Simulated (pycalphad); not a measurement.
CALPHAD calculation (pycalphad, COST 507 light-alloy database (1999)), 1 atm. These are 1990s assessments: newer ones move some temperatures and phases. Amounts are mole fractions of atoms.

**Question.** Give the equilibrium state of Sn-4Zn (at.%) at 490 K.

**Answer.** 
```
T = 490.00 K, P = 101325 Pa, N = 1 mol of atoms
G = -26486 J/mol, H = 10810 J/mol, S = 76.11 J/(mol K)  (SER reference)
chemical potentials (J/mol): Sn -26534, Zn -25326
phase             fraction      x(Sn)      x(Zn)
LIQUID              0.6969     0.9437     0.0563
BCT_A5              0.3031     0.9974     0.0026
```

**Question.** Give the equilibrium state of Sn-4Zn (at.%) at 450 K.

**Answer.** bct (Sn), fraction 0.965, with 0.52 Zn at.%; hcp (Zn), fraction 0.035, with 99.97 Zn at.%.

BCT_A5 is bct (Sn).
